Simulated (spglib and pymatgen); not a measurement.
Cd3AsI3: one structure

Space group Pm (No. 6); a = 7.4756 Å, b = 4.5575 Å, c = 7.8565 Å, α = γ = 90.00°, β = 90.71°

```csv
atom,site,symmetry,x,y,z
Cd,1b,m,0.6041,0.5000,0.1443
Cd,1a,m,0.0443,0.0000,0.3038
Cd,1b,m,0.0697,0.5000,0.8801
As,1b,m,0.9460,0.5000,0.1827
I,1a,m,0.9402,0.0000,0.6731
I,1a,m,0.4457,0.0000,0.3320
I,1b,m,0.4420,0.5000,0.8174
```

Question: Which reflections appear in the electron diffraction pattern down [110]?

Answer: one of each Friedel pair, out to 0.57 1/Å (kinematic intensities, thin crystal, no double diffraction; above 0.5 % of the strongest):

```tsv
hkl	g (1/Å)	d (Å)	I (%)
001	0.127	7.856	9.7
002	0.255	3.928	100
1 -1 0	0.257	3.891	11
1 -1 -1	0.286	3.496	42
1 -1 1	0.288	3.478	63
1 -1 -2	0.361	2.773	18
1 -1 2	0.363	2.756	28
003	0.382	2.619	2.1
1 -1 -3	0.459	2.179	5.2
1 -1 3	0.462	2.166	5.7
004	0.509	1.964	26
2 -2 0	0.514	1.946	71
2 -2 -1	0.529	1.891	6.1
2 -2 1	0.530	1.886	9.3
1 -1 -4	0.569	1.758	1.7
1 -1 4	0.572	1.749	0.7
```

Structure: Materials Project mp-676464, relaxed with DFT. By spglib and pymatgen, symprec 0.01 Å.
